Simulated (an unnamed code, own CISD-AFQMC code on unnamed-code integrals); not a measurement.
HAlClO, SMILES `[OH][Al-][Cl]` (lower singlet; H–O–Al–Cl torsion 0°) (charge -1, multiplicity 1). This singlet lies 1.93 eV below the relaxed triplet at the level composite: frozen-core CCSD(T) with HF/aug-cc-pVQZ and the correlation energy extrapolated as X^-3 from aug-cc-pVTZ and aug-cc-pVQZ, plus phaseless AFQMC minus CCSD(T) in aug-cc-pVDZ // PBE0-D3(BJ)/def2-TZVPD (unnamed code), with a statistical error of ±0.02 eV.

Cartesian coordinates (Å):
```xyz
4

O     -1.1567     0.2113    -0.0328
Al     0.3298     1.1669    -0.0388
Cl     1.8217    -0.6424     0.0638
H     -0.9948    -0.7358     0.0078
```
Charge -1, spin multiplicity 1.

Frozen-core energies in aug-cc-pVDZ from the unnamed code at a geometry from PBE0-D3(BJ)/def2-TZVPD; the HF reference has <S^2> = 0.00 (restricted, and unstable towards unrestricted orbitals) and the T1 diagnostic is 0.016.

| level | energy (Ha) | difference from CCSDT(Q) (mHa) |
|---|---|---|
| HF | -777.02324 | 463.46 |
| MP2 | -777.44747 | 39.23 |
| CCSD | -777.47085 | 15.85 |
| CCSD(T) | -777.48465 | 2.04 |
| CCSDT | -777.48544 | 1.25 |
| phaseless AFQMC, CISD trial (own CISD-AFQMC code on the unnamed code integrals; ±0.40 mHa) | -777.48626 | 0.44 |
| CCSDT(Q) | -777.48670 | 0.00 |
